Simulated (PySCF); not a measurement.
CCl2F2, triplet, at the geometry of the source list (a higher spin typed on purpose: for a closed-shell molecule this is an excited state), atoms displaced at random by about 0.08 Å a coordinate; DF-HF/6-31G, gradient in PySCF.

Input for PySCF:
```python
from pyscf import gto, scf

mol = gto.M(
    atom='''
F    -0.169724   -0.928984   -0.978115
C     0.087903   -0.083307    0.080652
F    -0.071503   -0.872482    1.108044
Cl   -1.320312    1.068561   -0.105166
Cl    1.543403    0.764656   -0.014571
''',
    basis='6-31g',
    charge=0,
    spin=2,
    verbose=4,
)

mf = scf.UHF(mol)
mf = mf.density_fit(auxbasis='def2-universal-jkfit')
mf.kernel()
g = mf.nuc_grad_method()
g.auxbasis_response = False
grad = g.kernel()
```

It wrote (shortened):

```
PySCF version 2.14.0

[INPUT] verbose = 4
[INPUT] num. atoms = 5
[INPUT] num. electrons = 58
[INPUT] charge = 0
[INPUT] spin (= nelec alpha-beta = 2S) = 2
[INPUT] symmetry False subgroup None
[INPUT] Mole.unit = angstrom
[INPUT] Symbol           X                Y                Z      unit          X                Y                Z       unit  Magmom
[INPUT]  1 F     -0.169724000000  -0.928984000000  -0.978115000000 AA   -0.320731876766  -1.755525334103  -1.848369468329 Bohr   0.0
[INPUT]  2 C      0.087903000000  -0.083307000000   0.080652000000 AA    0.166112595528  -0.157427414259   0.152410191398 Bohr   0.0
[INPUT]  3 F     -0.071503000000  -0.872482000000   1.108044000000 AA   -0.135121087085  -1.648752028613   2.093899693968 Bohr   0.0
[INPUT]  4 Cl    -1.320312000000   1.068561000000  -0.105166000000 AA   -2.495028078977   2.019287637391  -0.198734937616 Bohr   0.0
[INPUT]  5 Cl     1.543403000000   0.764656000000  -0.014571000000 AA    2.916608969832   1.444990419505  -0.027535199361 Bohr   0.0

nuclear repulsion = 304.452647918614
number of shells = 29
number of NR pGTOs = 158
number of NR cGTOs = 53
basis = 6-31g
ecp = {}

******** <class 'pyscf.df.df_jk.DFUHF'> ********
method = DFUHF
initial guess = minao
damping factor = 0
level_shift factor = 0
DIIS = <class 'pyscf.scf.diis.CDIIS'>
diis_start_cycle = 1
diis_space = 8
diis_damp = 0
SCF conv_tol = 1e-09
SCF conv_tol_grad = None
SCF max_cycles = 50
direct_scf = False
number electrons alpha = 30  beta = 28
Set gradient conv threshold to 3.16228e-05
******** <class 'pyscf.df.df.DF'> ********
auxbasis = def2-universal-jkfit
init E= -1156.45078778007

cycle= 1 E= -1155.09908428481  delta_E= 1.35  |g|= 0.549  |ddm|= 6.09
cycle= 2 E= -1155.23055933203  delta_E= -0.131  |g|= 0.356  |ddm|= 3.21
cycle= 3 E= -1155.2843524397  delta_E= -0.0538  |g|= 0.0621  |ddm|= 0.585
cycle= 4 E= -1155.29520665247  delta_E= -0.0109  |g|= 0.0448  |ddm|= 0.419
cycle= 5 E= -1155.30377772523  delta_E= -0.00857  |g|= 0.0372  |ddm|= 0.42
cycle= 6 E= -1155.31253849613  delta_E= -0.00876  |g|= 0.0273  |ddm|= 0.447
cycle= 7 E= -1155.31809571298  delta_E= -0.00556  |g|= 0.015  |ddm|= 0.453
cycle= 8 E= -1155.31894008624  delta_E= -0.000844  |g|= 0.0115  |ddm|= 0.0841
cycle= 9 E= -1155.319827518  delta_E= -0.000887  |g|= 0.00694  |ddm|= 0.16
cycle= 10 E= -1155.32023110116  delta_E= -0.000404  |g|= 0.00478  |ddm|= 0.0662
cycle= 11 E= -1155.32042030625  delta_E= -0.000189  |g|= 0.00298  |ddm|= 0.0724
cycle= 12 E= -1155.32048908733  delta_E= -6.88e-05  |g|= 0.00233  |ddm|= 0.0248
cycle= 13 E= -1155.32053628044  delta_E= -4.72e-05  |g|= 0.00177  |ddm|= 0.0185
cycle= 14 E= -1155.32056516286  delta_E= -2.89e-05  |g|= 0.0015  |ddm|= 0.0129
cycle= 15 E= -1155.32058287092  delta_E= -1.77e-05  |g|= 0.00146  |ddm|= 0.00772
cycle= 16 E= -1155.32060214568  delta_E= -1.93e-05  |g|= 0.00143  |ddm|= 0.00811
cycle= 17 E= -1155.32064849394  delta_E= -4.63e-05  |g|= 0.00137  |ddm|= 0.02
cycle= 18 E= -1155.32080656081  delta_E= -0.000158  |g|= 0.00122  |ddm|= 0.0764
cycle= 19 E= -1155.32085849354  delta_E= -5.19e-05  |g|= 0.00113  |ddm|= 0.029
cycle= 20 E= -1155.32106103311  delta_E= -0.000203  |g|= 0.00249  |ddm|= 0.174
cycle= 21 E= -1155.32106156914  delta_E= -5.36e-07  |g|= 0.00285  |ddm|= 0.00438
cycle= 22 E= -1155.32107698855  delta_E= -1.54e-05  |g|= 0.00279  |ddm|= 0.0267
cycle= 23 E= -1155.32107543258  delta_E= 1.56e-06  |g|= 0.00288  |ddm|= 0.00172
cycle= 24 E= -1155.32107828811  delta_E= -2.86e-06  |g|= 0.00266  |ddm|= 0.00257
cycle= 25 E= -1155.32108759896  delta_E= -9.31e-06  |g|= 0.00238  |ddm|= 0.0165
cycle= 26 E= -1155.32109368071  delta_E= -6.08e-06  |g|= 0.000584  |ddm|= 0.00669
cycle= 27 E= -1155.32110408078  delta_E= -1.04e-05  |g|= 0.000266  |ddm|= 0.032
cycle= 28 E= -1155.32110637426  delta_E= -2.29e-06  |g|= 0.000167  |ddm|= 0.0122
cycle= 29 E= -1155.32110790381  delta_E= -1.53e-06  |g|= 7.52e-05  |ddm|= 0.0152
cycle= 30 E= -1155.32110808765  delta_E= -1.84e-07  |g|= 2.91e-05  |ddm|= 0.00477
cycle= 31 E= -1155.32110811815  delta_E= -3.05e-08  |g|= 1.62e-05  |ddm|= 0.00175
cycle= 32 E= -1155.32110812849  delta_E= -1.03e-08  |g|= 8.28e-06  |ddm|= 0.00131
cycle= 33 E= -1155.3211081294  delta_E= -9.07e-10  |g|= 3.42e-06  |ddm|= 0.000269
Extra cycle  E= -1155.32110812942  delta_E= -2.18e-11  |g|= 2.36e-06  |ddm|= 1.08e-05
converged SCF energy = -1155.32110812942  <S^2> = 2.0078416  2S+1 = 3.0052232

******** <class 'pyscf.df.grad.uhf.Gradients'> for <class 'pyscf.df.df_jk.DFUHF'> ********
unit = Eh/Bohr
--------------- DFUHF gradients ---------------
         x                y                z
0 F    -0.0095649093    -0.0016584837     0.0202577967
1 C    -0.1102203552     0.1431239227     0.0188288247
2 F    -0.0034480864     0.0316194461    -0.0655564432
3 Cl     0.1918556864    -0.1491722762     0.0232611148
4 Cl    -0.0678226724    -0.0214729853     0.0033189421
----------------------------------------------
```
